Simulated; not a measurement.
Dissociation curve of SMILES CN. The C1–H7 bond (C1 also carries H, H, N; H7 carries nothing else) is stretched with both fragments frozen at the PBE0/def2-TZVP optimised geometry. Each curve is given relative to its own lowest point near equilibrium.

| R / Å | A | B | C |
|---|---|---|---|
| 0.84 | 166.5 | 170.3 | 173.4 |
| 0.88 | 106.1 | 109.7 | 112.5 |
| 0.93 | 54.1 | 57.1 | 59.3 |
| 0.97 | 27.1 | 29.5 | 31.3 |
| 1.04 | 3.4 | 4.5 | 5.2 |
| 1.08 | 0.0 | 0.2 | 0.3 |
| 1.09 | 0.1 | 0.0 | 0.0 |
| 1.14 | 5.0 | 3.5 | 2.8 |
| 1.19 | 16.1 | 13.0 | 11.7 |
| 1.25 | 35.4 | 30.1 | 28.0 |
| 1.35 | 76.8 | 67.1 | 64.0 |
| 1.48 | 139.5 | 122.5 | 118.4 |
| 1.63 | 214.7 | 187.3 | 182.4 |
| 1.83 | 310.4 | 265.2 | 259.6 |
| 1.99 | 380.0 | 317.3 | 311.2 |
| 2.16 | 446.4 | 361.8 | 355.4 |
| 2.37 | 518.0 | 402.2 | 395.6 |
| 2.69 | 608.0 | 439.1 | 432.3 |
| 2.93 | 663.0 | 453.4 | 446.6 |
| 3.31 | 732.9 | 463.7 | 456.9 |
| 3.85 | 805.6 | 468.1 | 461.2 |

Energies in kJ/mol.

Question: Match the curves with the methods FIC MRCISD+Q on CASSCF(2,2)/cc-pVTZ, frozen core; SC NEVPT2 on CASSCF(2,2)/cc-pVTZ, frozen core; RHF/cc-pVTZ.

Answer: A is RHF; B is MRCISD+Q; C is NEVPT2.

The restricted form behind RHF keeps the bonding electrons paired and can't separate into open-shell fragments.
